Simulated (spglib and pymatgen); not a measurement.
Space group P6/mmm (No. 191); a = b = 5.677 Å, c = 3.769 Å, α = β = 90.00°, γ = 120.00°

```tsv
atom	site	symmetry	x	y	z
La	1a	6/mmm	0.0000	0.0000	0.0000
Ga	2c	-6m2	0.3333	0.6667	0.0000
Rh	3g	mmm	0.5000	0.5000	0.5000
```

Problem. How many optical modes are there at Γ, of which symmetry, and which show in IR and Raman spectra?

Solution. Point group 6/mmm, 6 atoms in the primitive cell, 18 modes. Γ = B1g + E2g + 3A2u + B1u + B2u + 4E1u + E2u. Acoustic: A2u + E1u. IR active: 2A2u + 3E1u. Raman active: E2g. Silent: B1g + B1u + B2u + E2u. (Labels as in phonopy's character tables, standard setting.)

Structure: Materials Project mp-1071252, relaxed with DFT. Analysis: spglib and pymatgen, 0.01 Å.
